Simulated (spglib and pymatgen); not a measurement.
**Cs2NaCrCl6 in Fm-3m**

Space group Fm-3m (No. 225); a = 10.471 Å, b = 10.471 Å, c = 10.471 Å, α = 90.00°, β = 90.00°, γ = 90.00°

```json
[
 {"atom": "Cs", "site": "8c", "symmetry": "-43m", "x": "0.2500", "y": "0.2500", "z": "0.2500"},
 {"atom": "Na", "site": "4b", "symmetry": "m-3m", "x": "0.5000", "y": "0.5000", "z": "0.5000"},
 {"atom": "Cr", "site": "4a", "symmetry": "m-3m", "x": "0.0000", "y": "0.0000", "z": "0.0000"},
 {"atom": "Cl", "site": "24e", "symmetry": "4m.m", "x": "0.0000", "y": "0.0000", "z": "0.2278"}
]
```

Problem. Describe the stacking of atomic layers parallel to (001) and the surface mesh of an ideal cut.

Solution. Surface mesh 7.404 Å × 7.404 Å, angle 90.0°, area 54.82 Å². The stacking repeats (up to a lateral shift) every 5.235 Å. Layers (atoms within 0.1 Å grouped), per mesh:

```
layer  height (Å)      atoms  formal charge  gap to next (Å)
-----  ----------  ---------  -------------  ---------------
1            0.00         Cl             -1             0.23
2            0.23        Cs2             +2             0.23
3            0.47         Cl             -1             2.38
4            2.85  Cl4 Cr Na              0             2.38
```

With formal charges Cs +1, Na +1, Cr +3, Cl -1: the layers are charged, but a repeat unit that starts at layer 1 has no dipole, Tasker type II (non-polar for that cut).

The structure is the DFT-relaxed one (GGA, GGA+U or r2SCAN) of Materials Project entry mp-1205696. By spglib and pymatgen, symprec 0.01 Å.
